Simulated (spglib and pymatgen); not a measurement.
## Rb₃YBr₆: a form to analyse

Space group Fm-3m (No. 225); a = b = c = 12.1119 Å, α = β = γ = 90.00°

| atom | site | symmetry | x | y | z |
|---|---|---|---|---|---|
| Rb | 8c | -43m | 0.2500 | 0.2500 | 0.2500 |
| Rb | 4b | m-3m | 0.5000 | 0.5000 | 0.5000 |
| Y | 4a | m-3m | 0.0000 | 0.0000 | 0.0000 |
| Br | 24e | 4m.m | 0.0000 | 0.0000 | 0.2307 |

**Question.** Which reflections appear in the electron diffraction pattern down [112]?

**Answer.** one of each Friedel pair, out to 0.49 1/Å (kinematic intensities, thin crystal, no double diffraction; above 0.5 % of the strongest):

```json
[
 {"hkl": "1 1 -1", "g (1/Å)": "0.143", "d (Å)": "6.993", "I (%)": "2.7"},
 {"hkl": "2 -2 0", "g (1/Å)": "0.234", "d (Å)": "4.282", "I (%)": "20"},
 {"hkl": "2 2 -2", "g (1/Å)": "0.286", "d (Å)": "3.496", "I (%)": "65"},
 {"hkl": "4 0 -2", "g (1/Å)": "0.369", "d (Å)": "2.708", "I (%)": "5.7"},
 {"hkl": "0 4 -2", "g (1/Å)": "0.369", "d (Å)": "2.708", "I (%)": "5.7"},
 {"hkl": "3 3 -3", "g (1/Å)": "0.429", "d (Å)": "2.331", "I (%)": "5.0"},
 {"hkl": "4 -4 0", "g (1/Å)": "0.467", "d (Å)": "2.141", "I (%)": "100"},
 {"hkl": "5 1 -3", "g (1/Å)": "0.488", "d (Å)": "2.047", "I (%)": "0.5"},
 {"hkl": "5 -3 -1", "g (1/Å)": "0.488", "d (Å)": "2.047", "I (%)": "0.5"},
 {"hkl": "3 -5 1", "g (1/Å)": "0.488", "d (Å)": "2.047", "I (%)": "0.5"},
 {"hkl": "1 5 -3", "g (1/Å)": "0.488", "d (Å)": "2.047", "I (%)": "0.5"}
]
```

The structure is the DFT-relaxed one (GGA, GGA+U or r2SCAN) of Materials Project entry mp-1114104. Worked out with spglib and pymatgen to 0.01 Å.
